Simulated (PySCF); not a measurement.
Gas-phase reaction: CH3SiHCl2 + SiH2Cl ⇌ Si2H6 + CCl3

Energies from PySCF, thermal terms from the rigid-rotor harmonic-oscillator model, ideal gas at 1 bar. † marks an energy on the PBE0/def2-TZVP geometry and frequencies; other levels use their own. MP2 freezes the core. 6-31G* has spherical d functions here. Open shells (unrestricted): SiH2Cl (multiplicity 2), CCl3 (multiplicity 2); the rest are closed-shell singlets. B3LYP is the form with VWN-RPA correlation. SiH2Cl: computed as isolated molecules; such fragments, hydroxides, amides, oligomers or adducts are transient or little studied in the gas. MP2 isn't extrapolated to the basis-set limit; its ΔH°(298 K) is 510.6 kJ in def2-SVP and 533.8 kJ in def2-TZVPP. The harmonic model lacks anharmonicity and excited electronic states, which grow with temperature; levels with a mode under 35 cm⁻¹ are left out. Internal rotation in CH3SiHCl2, Si2H6 is treated as a harmonic vibration of one conformer, which makes the entropy rough.

```
level              ΔE electronic, kJ  ΔH°(298 K), kJ  ΔS°(298 K), J/K  ΔG°(1400 K), kJ
-----------------  -----------------  --------------  ---------------  ---------------
B3LYP/6-31G*                     497             472              -17              486
M06-2X/def2-TZVP†                548             524              -16              537
MP2/def2-TZVPP†                  558             534              -16              547
PBE/def2-SVP                     477             453              -16              467
r2SCAN/def2-TZVP†                520             496              -16              509
```
ΔH° is lowest at PBE/def2-SVP and highest at MP2/def2-TZVPP†. No reference value is set beside these.
